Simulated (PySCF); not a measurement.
Gas-phase reaction: 3 BH2 + C6H5 (phenyl) = 3 BH + 2 C3H4 (allene)

Energies from PySCF, thermal terms from the rigid-rotor harmonic-oscillator model, ideal gas at 1 bar. 'Table' is the NASA 1993 thermochemical table (part measured, part estimated). After a fit of one offset per element over all species, the range-separated, M06-2X, PBE0/def2-QZVP and CCSD(T)/def2-TZVPP enthalpies, where run, lie to one side of the table for BH2 (+121 kJ/mol): a fault of the table's entry, another state or a shared error of the levels is possible; this was not checked at source. † marks an energy on the PBE0/def2-TZVP geometry and frequencies; other levels use their own. Open shells (unrestricted): BH2 (multiplicity 2), C6H5 (phenyl) (multiplicity 2); the rest are closed-shell singlets. For this reaction the table lies outside the span of B3LYP, M06-2X, PBE0, r2SCAN, ωB97M-V, ωB97X-V in their largest bases here; which side is off was not settled. The table's entry may be an old estimate for BH2, C6H5 (phenyl), BH (not checked at source).

BLYP/def2-TZVP† gives ΔH°(298 K) = 412.6 kJ.

Q: What does PBE0/def2-TZVP give, and where does the table lie?

A: PBE0/def2-TZVP: 524.8 kJ. Table: 770.1 kJ.
